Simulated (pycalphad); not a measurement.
An equivalent pycalphad script:

```python
from pycalphad import Database, equilibrium, calculate, variables as v
import numpy as np
db = Database('COST507.tdb')
comps = ['AL', 'SN', 'ZN', 'VA']
phases = ['BCT_A5', 'FCC_A1', 'HCP_ZN', 'LIQUID']
eq = equilibrium(db, comps, phases, {v.X('SN'): 0.1512, v.X('ZN'): 0.0068, v.T: np.arange(1100, 349, -25), v.P: 101325, v.N: 1}, output=['HM', 'SM'])
```

CALPHAD calculation (pycalphad, COST 507 light-alloy database (1999)), 1 atm. These are 1990s assessments: newer ones move some temperatures and phases. Amounts are mole fractions of atoms.

Results at three of the temperatures:

```
T = 1100.00 K, P = 101325 Pa, N = 1 mol of atoms
G = -57738 J/mol, H = 36100 J/mol, S = 85.31 J/(mol K)  (SER reference)
chemical potentials (J/mol): Al -51269, Sn -91449, Zn -109240
phase             fraction      x(Al)      x(Sn)      x(Zn)
LIQUID              1.0000     0.8420     0.1512     0.0068
```

```
T = 650.00 K, P = 101325 Pa, N = 1 mol of atoms
G = -25273 J/mol, H = 11049 J/mol, S = 55.88 J/(mol K)  (SER reference)
chemical potentials (J/mol): Al -22405, Sn -40241, Zn -47625
phase             fraction      x(Al)      x(Sn)      x(Zn)
FCC_A1              0.8306     0.9946   0.000394     0.0050
LIQUID              0.1694     0.0941     0.8905     0.0154
```

```
T = 625.00 K, P = 101325 Pa, N = 1 mol of atoms
G = -23892 J/mol, H = 10248 J/mol, S = 54.62 J/(mol K)  (SER reference)
chemical potentials (J/mol): Al -21196, Sn -37959, Zn -44859
phase             fraction      x(Al)      x(Sn)      x(Zn)
FCC_A1              0.8342     0.9946    0.00029     0.0051
LIQUID              0.1658     0.0744     0.9102     0.0154
```

Changes of the phase set, refined by bisection:

| T (K) | phases above | phases below |
|---|---|---|
| 874.8 | liquid | fcc + liquid |
| 498.5 | fcc + liquid | bct (Sn) + fcc + liquid |
| 496.8 | bct (Sn) + fcc + liquid | bct (Sn) + fcc |

FCC_A1 is fcc.
